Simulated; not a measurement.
Unnamed-code run on Y (P-3m1, 2 atoms in the cell): self-consistent single point.

Computed with PBE (plane waves, PAW; the unnamed code).

The change in words: lattice scaled by 0.98; kpoints.mp_grid.grid: 10 10 6 → 8 8 5; scf.occupations.width: 0.0073 Ry → 0.0037 Ry. Reference geometry:
```xyz
2
Lattice="1.8195 -3.1515 0.0000 1.8195 3.1515 0.0000 0.0000 0.0000 5.7128" Properties=species:S:1:pos:R:3 pbc="T T T"
Y      1.8195     1.0505     1.4782
Y      1.8195    -1.0505     4.2846
```

Reference input (self-consistent single point, DFT, PBE, plane waves, default PAW files): basis.ecutwfc = 30.9 Ry; kpoints.mp_grid.grid = 10 10 6; hamiltonian.xc = pbe; hamiltonian.pseudopotentials = {kind: paw} (the program's default PAW files); scf.occupations.method = gaussian; scf.occupations.width = 0.0073 Ry. This run's input differs from it in these lines:

Input for the unnamed code:
```diff
@@ -2,5 +2,5 @@
   lattice:
-    - [1.819525, -3.151510, 0.000000]
-    - [1.819525, 3.151510, 0.000000]
-    - [0.000000, 0.000000, 5.712810]
+    - [1.783134, -3.088480, 0.000000]
+    - [1.783134, 3.088480, 0.000000]
+    - [0.000000, 0.000000, 5.598554]
   atoms:
@@ -11,3 +11,3 @@
 kpoints:
-  mp_grid: { grid: [10, 10, 6] }
+  mp_grid: { grid: [8, 8, 5] }
 hamiltonian:
@@ -16,3 +16,3 @@
 scf:
-  occupations: { method: gaussian, width: 0.0073 Ry }
+  occupations: { method: gaussian, width: 0.0037 Ry }
 output:
```

The program printed (abridged):

```
SCF iter   1: F=—  HF=-7697.284091 eV  |F-HF|=—  |Δ(HF+E_count)|=         —  Δρ=1.64e-3  dr2=1.32e-3  ethr=1.77e-3  ⟨swp⟩=4.6  Hψ=2649  notcnv=0
all-band conjugate gradients solve this SCF's bands
preconditioner: auto → Kerker (q_TF=auto, 2.298 Å⁻¹)
SCF iter   2: F=—  HF=-7697.284282 eV  |F-HF|=—  |Δ(HF+E_count)|=   1.91e-4  Δρ=1.06e-3  dr2=5.49e-4  ethr=5.98e-6  ⟨swp⟩=2.0  Hψ=1302  notcnv=0
SCF iter   3: F=—  HF=-7697.284532 eV  |F-HF|=—  |Δ(HF+E_count)|=   2.50e-4  Δρ=2.32e-4  dr2=4.03e-5  ethr=2.49e-6  ⟨swp⟩=2.0  Hψ=704  notcnv=0
SCF iter   4: F=—  HF=-7697.284519 eV  |F-HF|=—  |Δ(HF+E_count)|=   1.34e-5  Δρ=1.31e-4  dr2=9.82e-6  ethr=1.83e-7  ⟨swp⟩=2.2  Hψ=928  notcnv=0
iter 5 did not close the SCF: its close was put off for the readings that it lacked (scf_convergence_deferred on its scf_iter line)
SCF iter   5: F=-7697.284517 eV  HF=-7697.284516 eV  |F-HF|=4.36e-8  |Δ(HF+E_count)|=   2.17e-6  Δρ=1.29e-5  dr2=6.06e-8  ethr=4.46e-8  ⟨swp⟩=2.1  Hψ=919  notcnv=0
SCF iter   6: F=-7697.284517 eV  HF=-7697.284517 eV  |F-HF|=9.65e-9  |Δ(HF+E_count)|=   5.17e-8  Δρ=5.41e-6  dr2=1.52e-8  ethr=2.75e-10  ⟨swp⟩=2.6  Hψ=2020  notcnv=0
SCF 1 converged in 6 iterations: F = -7697.284517 eV  dr2 = 1.52e-8
Free energy (F): -7697.284517 eV
Internal energy: -7697.276023 eV  (E = F + TS)
E sigma→0 (E₀):  -7697.280270 eV
Entropy (-TS):   -0.008494 eV (-4.247 meV/atom)
Fermi energy:    10.033885 eV
--- Forces (eV/Å), atoms counted from 1 ---
  atom   1  Y      0.00000000     0.00000000    -0.17949411
  atom   2  Y     -0.00000000    -0.00000000     0.17949411
--- Stress (GPa, compression-positive) ---
        2.846483       0.000000      -0.000000
        0.000000       2.846483      -0.000000
       -0.000000      -0.000000       2.940998
  P = ⅓ Tr σ = 2.8780 GPa (28.780 kbar)
  The stress holds the Pulay correction. Without it, at fixed plane waves, as pw.x and ABINIT print it: P = 2.8739 GPa
```

The run converged in 6 iterations. Against the reference run the free energy goes up by 29.4 meV/atom, the pressure goes from 0.11 to 2.88 GPa and the largest force moves little (0.181 to 0.179 eV/Å).

The starting cell has typed, rounded lattice constants, without a prior relaxation at this level. Its lattice was rescaled by up to half a per cent. One atom was moved a little off its site on purpose. For this run, on top of that: lattice scaled by 0.98. The unnamed code's pressure includes its estimate of the finite-basis (Pulay) stress.
